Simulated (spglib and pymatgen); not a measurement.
# LiDySe₂ in R-3m

Space group R-3m, hexagonal axes (No. 166); a = 4.0509 Å, b = 4.0509 Å, c = 19.3761 Å, α = 90.00°, β = 90.00°, γ = 120.00°

| atom | site | symmetry | x | y | z |
|---|---|---|---|---|---|
| Li | 3b | -3m | 0.0000 | 0.0000 | 0.5000 |
| Dy | 3a | -3m | 0.0000 | 0.0000 | 0.0000 |
| Se | 6c | 3m | 0.0000 | 0.0000 | 0.2491 |

### Question
Describe the stacking of atomic layers parallel to (100) and the surface mesh of an ideal cut.

### Answer
Surface mesh 4.051 Å × 19.376 Å, angle 90.0°, area 78.49 Å². The stacking repeats (up to a lateral shift) every 1.169 Å. Layers (atoms within 0.1 Å grouped), per mesh:

```csv
layer,height (Å),atoms,formal charge,gap to next (Å)
1,0.00,Li Dy Se2,0,1.17
```

With formal charges Li +1, Dy +3, Se -2: every layer is neutral, Tasker type I (non-polar).

Structure: Materials Project mp-15795, relaxed with DFT. (spglib and pymatgen; tolerance 0.01 Å.)
